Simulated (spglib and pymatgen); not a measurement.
Au: a form to analyse

This cell was written in a non-standard basis with a shifted origin.

```yaml
crystal:
  lattice:
    - [1.65727, -1.65727, 1.65727]
    - [-1.65727, 4.97181, -1.65727]
    - [0.00000, -3.31454, 3.31454]
  atoms:
    - { symbol: Au, position: [0.95865, 0.23352, 0.63742] }
```

Q: Reduce this cell to its standard setting and name the space group.

A: Cubic, point group m-3m, Pearson symbol cI2, bcc (W type) structure; the primitive cell holds 1 atom. Sites, in one of the equivalent choices of origin:

Space group Im-3m (No. 229); a = 3.315 Å, b = 3.315 Å, c = 3.315 Å, α = 90.00°, β = 90.00°, γ = 90.00°

```
atom  site  symmetry       x       y       z
----  ----  --------  ------  ------  ------
Au      2a      m-3m  0.0000  0.0000  0.0000
```

Coordinates from mp-2647062 of the Materials Project (computed, not measured). Analysis: spglib and pymatgen, 0.01 Å.
